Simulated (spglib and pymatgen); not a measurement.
# Y$_{2}$MoO$_{6}$ structure problem

Y$_{2}$MoO$_{6}$: monoclinic, a = 16.3707 Å, b = 11.0283 Å, c = 5.3510 Å, α = 90.00°, β = 108.42°, γ = 90.00°.

Problem. Compute d for (0 -1 2) and (-1 -1 3) and their interplanar angle.

Solution. d(0 -1 2) = 2.474 Å, d(-1 -1 3) = 1.721 Å, angle between normals 7.2°; both lie in the zone [-1 -2 -1].

Problem. Compute d for (-2 -1 3) and (231) and their interplanar angle.

Solution. d(-2 -1 3) = 1.752 Å, d(231) = 2.622 Å, angle between normals 65.2°; both lie in the zone [-5 4 -2].

Problem. Give the spacings of the planes (-2 1 3) and (3 1 -1) and the angle between them.

Solution. d(-2 1 3) = 1.752 Å, d(3 1 -1) = 4.073 Å, angle between normals 129.4°; both lie in the zone [-4 7 -5].

Coordinates from mp-31124 of the Materials Project (computed, not measured). Worked out with spglib and pymatgen to 0.01 Å.
